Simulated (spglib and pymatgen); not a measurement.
## Li$_{3}$Pt: one structure

A powder of Li₃Pt is tetragonal.

Simulated powder pattern, Cu Kα, λ = 1.54184 Å (kinematic, ideal powder, no thermal factors, no anomalous dispersion; the 18 strongest lines at most, above 1 %, up to 2θ = 90°):

```csv
2θ (°),I/Imax (%)
24.45,28
25.77,100
32.22,29
40.86,37
43.85,25
46.22,13
50.12,5.2
52.97,14
53.67,28
60.84,9.6
65.60,15
68.75,6.7
70.54,7.6
72.89,5.7
73.48,5.6
76.71,5.0
81.94,10
86.89,7.6
```

Task: Index the lines and give the lattice centring and cell parameters.

Result: Centring I, a = 3.9285 Å, b = 3.9285 Å, c = 7.2806 Å, α = 90.00°, β = 90.00°, γ = 90.00°. Lines: 24.45° (002), 25.77° (101), 32.22° (110), 40.86° (112), 43.85° (103), 46.22° (200), 50.12° (004), 52.97° (202), 53.67° (211), 60.84° (114), 65.60° (213), 68.75° (105), 70.54° (204), 72.89° (222), 73.48° (301), 76.71° (310), 81.94° (312), 86.89° (215). The structure behind the pattern has space group I4/mmm (No. 139); the lines alone need not fix it.

Coordinates from mp-976322 of the Materials Project (computed, not measured). (spglib and pymatgen; tolerance 0.01 Å.)
